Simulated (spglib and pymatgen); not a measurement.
```cif
data_Hg12Rb8Se16
_chemical_formula_sum 'Rb8 Hg12 Se16'
_space_group_name_H-M_alt 'Ibam'
_space_group_IT_number 72
_space_group_name_Hall '-I 2 2c'
_cell_length_a 6.53728
_cell_length_b 11.84055
_cell_length_c 14.67558
_cell_angle_alpha 90.000
_cell_angle_beta 90.000
_cell_angle_gamma 90.000
loop_
_atom_site_label
_atom_site_type_symbol
_atom_site_symmetry_multiplicity
_atom_site_Wyckoff_symbol
_atom_site_fract_x
_atom_site_fract_y
_atom_site_fract_z
_atom_site_occupancy
Rb1 Rb 8 j 0.27272 0.38021 0.00000 1
Hg1 Hg 4 b 0.00000 0.50000 0.25000 1
Hg2 Hg 8 g 0.00000 0.16081 0.25000 1
Se1 Se 16 k 0.27598 0.13153 0.13526 1
```

Task: Decompose the zone-centre vibrations into irreducible representations and say which are IR or Raman active.

Result: Point group mmm, 18 atoms in the primitive cell, 54 modes. Γ = 6Ag + 8B1g + 6B2g + 7B3g + 5Au + 7B1u + 7B2u + 8B3u. Acoustic: B1u + B2u + B3u. IR active: 6B1u + 6B2u + 7B3u. Raman active: 6Ag + 8B1g + 6B2g + 7B3g. Silent: 5Au. (Labels as in phonopy's character tables, standard setting.)

Structure: Materials Project mp-1105496, relaxed with DFT. (spglib and pymatgen; tolerance 0.01 Å.)
